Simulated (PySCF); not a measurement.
Gas-phase reaction: GeCl4 + GeH2 ⇌ 2 GeHCl + 2 Cl

Computed with PySCF and rigid-rotor harmonic-oscillator thermochemistry at 1 bar. † marks an energy on the PBE0/def2-TZVP geometry and frequencies; other levels use their own. MP2 freezes the core. 6-31G* has spherical d functions here. Open shells (unrestricted): Cl (multiplicity 2); the rest are closed-shell singlets. Spin-orbit splitting is ignored; it lowers the true energy and changes the entropy of Cl. B3LYP is the form with VWN-RPA correlation. Ge: all electrons, no relativistic terms. GeH2, GeHCl: computed as isolated molecules; such fragments, hydroxides, amides, oligomers or adducts are transient or little studied in the gas. MP2 isn't extrapolated to the basis-set limit.

| level | ΔH°(298 K), kJ |
|---|---|
| B3LYP/6-31G* | 517 |
| MP2/def2-SVP† | 604 |
| PBE0/def2-QZVP† | [?] |
| PBE0/def2-SVP† | 596 |
| PBE0/def2-TZVP | [?] |

What belongs in the gaps?


- PBE0/def2-QZVP†, ΔH°(298 K), kJ: 594
- PBE0/def2-TZVP, ΔH°(298 K), kJ: 597
